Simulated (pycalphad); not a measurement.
**Freezing of Sn-Zn alloys with rising Zn**

CALPHAD calculation (pycalphad, COST 507 light-alloy database (1999)), 1 atm. The data set is of 1999 and partly superseded. Amounts are mole fractions of atoms.

Scheil-Gulliver runs (no diffusion in the solid, steps of 2 K) beside full equilibrium.

```tsv
alloy	liquidus (°C)	Scheil, half solid (°C)	Scheil, 80 % solid (°C)	Scheil, invariant end (°C)	liquid left at that end	equilibrium solidus (°C)
Sn-22.05Zn (at.%)	243	at the invariant end	at the invariant end	199	0.90	199
Sn-29.4Zn (at.%)	273	at the invariant end	at the invariant end	199	0.82	199
Sn-44.1Zn (at.%)	320	at the invariant end	at the invariant end	199	0.65	199
```
